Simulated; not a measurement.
**Se on Cu(100): change of the work function**

Aim: the work function of Cu(100) at several coverages of Se (hollow site), and the dipole that each adsorbate carries.

Main program and level: unnamed code; plane-wave DFT, PBE, built-in PAW.

Most raw output is cut from this account.

**1. Set-up**

The cell holds 4 atoms: 4 Cu. Its edges and angles: a = 2.553 Å, b = 2.553 Å, c = 23.415 Å, α = 90.0°, β = 90.0°, γ = 90.0°. Vacuum lies along c.

**2. The clean slab**

The bare slab comes first, as the zero from which every change is counted. The two lowest layers are held at bulk places and the upper ones relax. The dipole correction removes the false field that a one-sided slab makes across the periodic vacuum, so each face gets a flat vacuum level of its own.

The input, input.yaml:

```yaml
crystal:
  lattice:
    - [2.5526554801, 0.0, 0.0]
    - [0.0, 2.5526554801, 0.0]
    - [0.0, 0.0, 23.415]
  atoms:
    - { symbol: Cu, position: [0.5, 0.5, 0.3843689942] }
    - { symbol: Cu, position: [0.0, 0.0, 0.4614563314] }
    - { symbol: Cu, position: [0.5, 0.5, 0.5385436686] }
    - { symbol: Cu, position: [0.0, 0.0, 0.6156310058] }
kpoints:
  mp_grid: { grid: [12, 12, 1] }
hamiltonian:
  xc: pbe
scf:
  occupations: { method: fermi_dirac, width: 0.1 }
  convergence: { dr2_threshold: 1.0e-08 }
efield:
  axis: 3
  dipole_correction: true
  ramp_position: 0.97
  ramp_width: 0.06
relax:
  f_tol: 0.02
  max_steps: 60
  constraints: [{ sites: [0, 1] }]
output:
  write_potential: true
  write_density: true
  volumetric_format: npy
```

Run with:

```console
$ dft run input.yaml --threads 4 --pin off --max-ram 6144MiB --backend cpu --events-out ev --progress --plain --runs-dir out
```

The job ended after 13 s (4 threads of Intel Xeon Platinum 8375C at 2.90GHz (Ice Lake), shared host; peak memory 0.62 GiB).

The steps of the relaxation:

```
step  energy less that of the first step (eV)  largest force component (eV/Å)
   1                                   0.0000                          0.2181
   2                                  -0.0019                          0.1395
   3                                  -0.0033                          0.0021
```

The run keeps the 8 symmetry operations that it works with, so distortions that break them were not tested.

The atoms that moved most (Å):

```
atom     dx     dy     dz  length
 Cu3  0.000  0.000  0.031   0.031
```

The relaxed structure:

```xyz
4
Lattice="2.5527 0.0000 0.0000 0.0000 2.5527 0.0000 0.0000 0.0000 23.4150" Properties=species:S:1:pos:R:3
Cu    1.2763    1.2763    9.0000
Cu    0.0000    0.0000   10.8050
Cu    1.2763    1.2763   12.6413
Cu    0.0000    0.0000   14.4180
```

This step gave:

* energy at zero smearing: -26499.4726 eV
* work function, upper face: 4.571 eV
* dipole along the normal: 4.05e-4 e·Å

Running mean over 1.805 Å of the planar mean; the ramp of the sawtooth is left out. Table of electron's electrostatic potential energy less the Fermi level by z:

```
z (Å)  electron's electrostatic potential energy less the Fermi level (eV)
  3.0                                                                 4.58
  3.5                                                                 4.58
  4.0                                                                 4.58
  4.5                                                                 4.58
  5.0                                                                 4.58
  5.5                                                                 4.57
  6.0                                                                 4.54
  6.5                                                                 4.45
  7.0                                                                 4.10
  7.5                                                                 2.70
  8.0                                                                -1.44
  8.5                                                                -6.20
  9.0                                                                -8.30
  9.5                                                                -8.63
 10.0                                                                -8.72
 10.5                                                                -8.78
 11.0                                                                -8.72
 11.5                                                                -8.54
 12.0                                                                -8.55
 12.5                                                                -8.77
 13.0                                                                -8.94
 13.5                                                                -9.00
 14.0                                                                -8.80
 14.5                                                                -8.20
 15.0                                                                -5.53
 15.5                                                               -0.619
 16.0                                                                 3.08
 16.5                                                                 4.18
 17.0                                                                 4.46
 17.5                                                                 4.54
 18.0                                                                 4.56
 18.5                                                                 4.57
 19.0                                                                 4.57
 19.5                                                                 4.57
 20.0                                                                 4.57
```

The relaxation took 3 steps and lowered the energy by 0.0033 eV; the largest force on the free atoms ends at 0.0021 eV/Å.

The work function of the upper face is 4.57 eV.

**3. The covered slab, k-mesh 6×6×1, coverage 0.25 ML**

System of this step: Se/Cu(100). The cell holds 17 atoms: 16 Cu and 1 Se. Cell: a = 5.105 Å, b = 5.105 Å, c = 25.283 Å, α = 90.0°, β = 90.0°, γ = 90.0°. Vacuum lies along c.

The clean slab as it ended is repeated in the plane and the adsorbate is set on one face; the cell's size fixes the coverage, and the k-mesh shrinks with it to keep the sampling density about even. Adsorbate and upper layers relax, since the dipole depends on the height.

The input, input.yaml:

```yaml
crystal:
  lattice:
    - [5.1053109602, 0.0, 0.0]
    - [0.0, 5.1053109602, 0.0]
    - [0.0, 0.0, 25.2832078508]
  atoms:
    - { symbol: Cu, position: [0.25, 0.25, 0.3559674885] }
    - { symbol: Cu, position: [0.0, 0.0, 0.4273587459] }
    - { symbol: Cu, position: [0.25, 0.25, 0.4999891624] }
    - { symbol: Cu, position: [0.0, 0.0, 0.5702587075] }
    - { symbol: Cu, position: [0.25, 0.75, 0.3559674885] }
    - { symbol: Cu, position: [0.0, 0.5, 0.4273587459] }
    - { symbol: Cu, position: [0.25, 0.75, 0.4999891624] }
    - { symbol: Cu, position: [0.0, 0.5, 0.5702587075] }
    - { symbol: Cu, position: [0.75, 0.25, 0.3559674885] }
    - { symbol: Cu, position: [0.5, 0.0, 0.4273587459] }
    - { symbol: Cu, position: [0.75, 0.25, 0.4999891624] }
    - { symbol: Cu, position: [0.5, 0.0, 0.5702587075] }
    - { symbol: Cu, position: [0.75, 0.75, 0.3559674885] }
    - { symbol: Cu, position: [0.5, 0.5, 0.4273587459] }
    - { symbol: Cu, position: [0.75, 0.75, 0.4999891624] }
    - { symbol: Cu, position: [0.5, 0.5, 0.5702587075] }
    - { symbol: Se, position: [0.25, 0.25, 0.6440325115] }
kpoints:
  mp_grid: { grid: [6, 6, 1] }
hamiltonian:
  xc: pbe
scf:
  occupations: { method: fermi_dirac, width: 0.1 }
  convergence: { dr2_threshold: 1.0e-08 }
efield:
  axis: 3
  dipole_correction: true
  ramp_position: 0.97
  ramp_width: 0.06
relax:
  f_tol: 0.02
  max_steps: 60
  constraints: [{ sites: [0, 1, 4, 5, 8, 9, 12, 13] }]
output:
  dos: { projected: true, e_range: [-8, 4] }
  write_potential: true
  write_density: true
  volumetric_format: npy
  elf: true
```

Wall time 1.9 min (4 threads); peak memory 3.4 GiB; 7.3 min of CPU time.

Relaxation path:

```
step  energy less that of the first step (eV)  largest force component (eV/Å)
   1                                   0.0000                          1.9473
   2                                  -0.2910                          0.5758
   3                                  -0.3337                          0.1520
   4                                  -0.3387                          0.0186
```

The run keeps the 8 symmetry operations that it works with, so distortions that break them were not tested.

The atoms that moved most (Å):

```
atom      dx      dy      dz  length
Se17   0.000   0.000  -0.261   0.261
 Cu4  -0.020  -0.020   0.043   0.051
Cu12   0.020  -0.020   0.043   0.051
 Cu8  -0.020   0.020   0.043   0.051
Cu16   0.020   0.020   0.043   0.051
Cu15   0.000   0.000   0.046   0.046
 Cu3   0.000   0.000  -0.044   0.044
Cu11   0.000   0.000  -0.014   0.014
```

Final coordinates:

```cif
data_structure
_symmetry_space_group_name_H-M 'P 1'
_symmetry_Int_Tables_number 1
_cell_length_a 5.1053
_cell_length_b 5.1053
_cell_length_c 25.2832
_cell_angle_alpha 90.000
_cell_angle_beta 90.000
_cell_angle_gamma 90.000
_cell_volume 658.99
loop_
_atom_site_label
_atom_site_type_symbol
_atom_site_fract_x
_atom_site_fract_y
_atom_site_fract_z
_atom_site_occupancy
Cu1 Cu 0.25000 0.25000 0.35597 1
Cu2 Cu 0.00000 0.00000 0.42736 1
Cu3 Cu 0.25000 0.25000 0.49823 1
Cu4 Cu 0.99610 0.99610 0.57195 1
Cu5 Cu 0.25000 0.75000 0.35597 1
Cu6 Cu 0.00000 0.50000 0.42736 1
Cu7 Cu 0.25000 0.75000 0.49943 1
Cu8 Cu 0.99610 0.50390 0.57195 1
Cu9 Cu 0.75000 0.25000 0.35597 1
Cu10 Cu 0.50000 0.00000 0.42736 1
Cu11 Cu 0.75000 0.25000 0.49943 1
Cu12 Cu 0.50390 0.99610 0.57195 1
Cu13 Cu 0.75000 0.75000 0.35597 1
Cu14 Cu 0.50000 0.50000 0.42736 1
Cu15 Cu 0.75000 0.75000 0.50180 1
Cu16 Cu 0.50390 0.50390 0.57195 1
Se17 Se 0.25000 0.25000 0.63369 1
```

Numbers from this step:

| Item | Value |
| --- | --- |
| energy at zero smearing | -111468.8269 eV |
| work function, upper face | 4.953 eV |
| work function, lower face | 4.537 eV |
| dipole along the normal | -0.05987 e·Å |
| step between the vacuum levels | 0.4157 eV |

Running mean over 1.805 Å of the planar mean; the ramp of the sawtooth is left out. Table of electron's electrostatic potential energy less the Fermi level by z:

z (Å), electron's electrostatic potential energy less the Fermi level (eV) and a bar from the least value:
```
      3.5       4.54 #############################
      4.0       4.54 #############################
      4.5       4.54 #############################
      5.0       4.53 #############################
      5.5       4.53 #############################
      6.0       4.50 #############################
      6.5       4.40 #############################
      7.0       4.06 ############################
      7.5       2.65 #########################
      8.0      -1.47 ################
      8.5      -6.20 ######
      9.0      -8.33 #
      9.5      -8.65 
     10.0      -8.74 
     10.5      -8.81 
     11.0      -8.77 
     11.5      -8.61 
     12.0      -8.60 
     12.5      -8.72 
     13.0      -8.67 
     13.5      -8.59 
     14.0      -8.69 
     14.5      -8.78 
     15.0      -7.14 ####
     15.5      -3.03 #############
     16.0       0.50 ####################
     16.5       2.19 ########################
     17.0       3.36 ###########################
     17.5       4.30 #############################
     18.0       4.80 ##############################
     18.5       4.92 ##############################
     19.0       4.94 ##############################
     19.5       4.95 ##############################
     20.0       4.95 ##############################
     20.5       4.95 ##############################
     21.0       4.95 ##############################
     21.5       4.95 ##############################
     22.0       4.95 ##############################
```

The density of states has structure finer than the step of the table below, so its rows give means over 0.5 eV, whole bins alone (the curve runs from -8 to 1.98 eV). Peaks (eV: height): -2.89: 97.8, -2.83: 91.9, -2.74: 112, -2.53: 73.8, -2.38: 101, -1.74: 99.5, -1.53: 98.8.

Density of states against energy, zero at the Fermi level; means over each step:

energy (eV), density of states (states/eV a cell) and a bar:
```
     -7.5          1 
     -7.0          2 
     -6.5          3 #
     -6.0          3 #
     -5.5          5 ##
     -5.0         10 ####
     -4.5         19 ########
     -4.0         33 ##############
     -3.5         39 #################
     -3.0         56 #########################
     -2.5         58 ##########################
     -2.0         67 ##############################
     -1.5         47 #####################
     -1.0         11 ####
     -0.5          6 ##
      0.0          7 ##
      0.5          5 ##
      1.0          4 #
      1.5          5 ##
```

Projected DOS per atom over height of the atomic layer and energy from the Fermi level. Layers: Cu4 Cu4 Cu4 Cu4 Se from below.

Ten even steps from '_' (0.02 states/eV) to '@' (5.74 states/eV), each cell a mean:
```
__________
__________
__________
__________
__________
________..
______..::
++----::..
@@****##__
%%++++##__
++++****..
--==++==..
::------::
..==--::..
__::::..::
____..__..
__________
__________
__________
__________
__________
__________
```
Columns: height of the atomic layer (Å) from 9 to 16.0 (not evenly spaced); rows upwards: energy from the Fermi level (eV) from -7.96 to 1.95.

Electrostatic potential energy in the ca plane at fractional y = 0.250, with atoms of Cu and Se within 0.2 Å of it. With pseudopotentials it is smooth inside the atoms' cores, unlike the true potential.

Ten even steps from '0' (-49 eV) to '9' (7 eV), each cell a mean:
```
99998889999999888999999999999999999999999999
99974258999997424899999999999999999999999999
99840016999984001689999999999999999999999999
99830005899983000589999999999999999999999999
99851027999985102799999999999999999999999999
99986678999998667899999999999999999999999999
99999899998999989999899999999999999999999999
99998889999999888999998877899999999999999999
99974258999987325899987555689999999999999999
99840016999983001699985677579999999999999999
99830005899983000589985677579999999999999999
99851027999985102799986566589999999999999999
99986678999998667899998666799999999999999999
99999899998999989999899989999999999999999999
```
Columns run along c (16.0 Å, from fractional 0.29 to 0.92 of the cell; values clipped at the 3rd and 97th percentile), rows up along a (5.1 Å). Atoms in or near the plane, at fractional coordinates: Cu at (0.36, 0.25), Cu at (0.50, 0.25), Cu at (0.36, 0.75), Cu at (0.50, 0.75), Se at (0.63, 0.25).

ELF in the ca plane at fractional y = 0.250, with atoms of Cu and Se within 0.2 Å of it. It is the smooth field of the valence electrons, not physical close to the nuclei.

Ten even steps from '0' (0.00) to '9' (0.86), each cell a mean:
```
11222222322232222222222344432100000000000000
11112222222222222222222111100000000000000000
11125742222222574222221100000000000000000000
11126952222212695222221000000000000000000000
11123432222222343222221110000000000000000000
11212222222222222222222233221000000000000000
12222223322233222322223566653210000000000000
11222222322232222222236888986420000000000000
11112222222222222122247888998631000000000000
11125742222222574212257535999731000000000000
11126952222222794211257524999741000000000000
11123432222222342122257767998631000000000000
11112222222222221222247889997521000000000000
11222223322233222322224678875310000000000000
```
Columns run along c (16.0 Å, from fractional 0.29 to 0.92 of the cell), rows up along a (5.1 Å). Atoms in or near the plane, at fractional coordinates: Cu at (0.36, 0.25), Cu at (0.50, 0.25), Cu at (0.36, 0.75), Cu at (0.50, 0.75), Se at (0.63, 0.25).

Valence density in the ca plane at fractional y = 0.250, with atoms of Cu and Se within 0.2 Å of it. It is the smooth field of the valence electrons, not physical close to the nuclei.

Ten steps, logarithmic in the rise over the least value, from '0' (0 e/Å³) to '9' (45 e/Å³), each cell a mean:
```
00001110000000111000000000000000000000000000
00014431000001443100000000000000000000000000
00137962000013796200000000000000000000000000
00148973100014897210000000000000000000000000
00025752000012575100000000000000000000000000
00012211000001221100000000000000000000000000
00000100001000110000000000000000000000000000
00001110000001111000011111100000000000000000
00014431000012443100011343210000000000000000
00137962000014796200012587310000000000000000
00148973100014897200012688410000000000000000
00025752000013674100012465210000000000000000
00012211000001221100011222100000000000000000
00000100001000110000001110000000000000000000
```
Columns run along c (16.0 Å, from fractional 0.29 to 0.92 of the cell), rows up along a (5.1 Å). Atoms in or near the plane, at fractional coordinates: Cu at (0.36, 0.25), Cu at (0.50, 0.25), Cu at (0.36, 0.75), Cu at (0.50, 0.75), Se at (0.63, 0.25).

The relaxation took 4 steps and lowered the energy by 0.34 eV; the largest force on the free atoms ends at 0.019 eV/Å.

By hand: a sheet of dipoles makes a step −p/(ε₀A) in the electron's potential. With e/ε₀ = 180.95 V·Å, p = -0.05987 e·Å and A = 26.06 Å², that is −180.95 × (-0.05987) / 26.06 = +0.416 eV, and the two vacuum levels of the run differ by +0.416 eV.

The covered face has 4.95 eV, +0.38 eV against the clean one; the bare back face has moved by -0.04 eV, a measure of how thin the slab is.

(Part 1 of 2 ends here.)

[Logs are printed without paths, hosts, clocks, repeated set-up lines and the standing remarks that a program may print on its own settings, such as how far it seeks lower states.]

[Hosts, paths, dates, database ids (printed as entryN), source tags and the programs' standing remarks are cut or masked in the printed files.]

[Maps of the electrostatic potential energy from the program leave out the sawtooth potential of an applied field or a dipole correction, so their vacuum need not be flat; planar profiles and work functions include it.]

[The density of states shown here was stored with 400 of the rows of the run's finer table, so its peaks can read low, often by over a quarter, or be missed, and its means over a window can be off by a tenth or more.]
